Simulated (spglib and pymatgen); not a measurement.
The cell below is in an arbitrary setting: basis, origin, orientation and order of atoms are not standard.

```
CELL_PARAMETERS angstrom
      1.93387    -8.04547     2.07206
     -1.47371     1.12404     5.73988
     -6.02091     4.87916     7.00621
ATOMIC_POSITIONS crystal
  Al 0.70874 0.13440 0.00357
  Al 0.20874 0.13440 0.50357
  Al 0.20874 0.63440 0.50357
  Al 0.20874 0.63440 0.00357
  Ba 0.83374 0.88440 0.50357
  Ba 0.58374 0.38440 0.50357
```

Question: What is the symmetry of this crystal? Give space group, standard cell and sites.

Answer: Cubic, point group m-3m, Pearson symbol cF24, cubic Laves (MgCu2 type) structure; the primitive cell holds 6 atoms. Sites, in one of the equivalent choices of origin:

Space group Fd-3m, origin choice 1 (No. 227); a = b = c = 8.530 Å, α = β = γ = 90.00°

| atom | site | symmetry | x | y | z |
|---|---|---|---|---|---|
| Ba | 8b | -43m | 0.5000 | 0.5000 | 0.5000 |
| Al | 16c | .-3m | 0.1250 | 0.1250 | 0.1250 |

Coordinates from mp-551 of the Materials Project (computed, not measured). By spglib and pymatgen, symprec 0.01 Å.
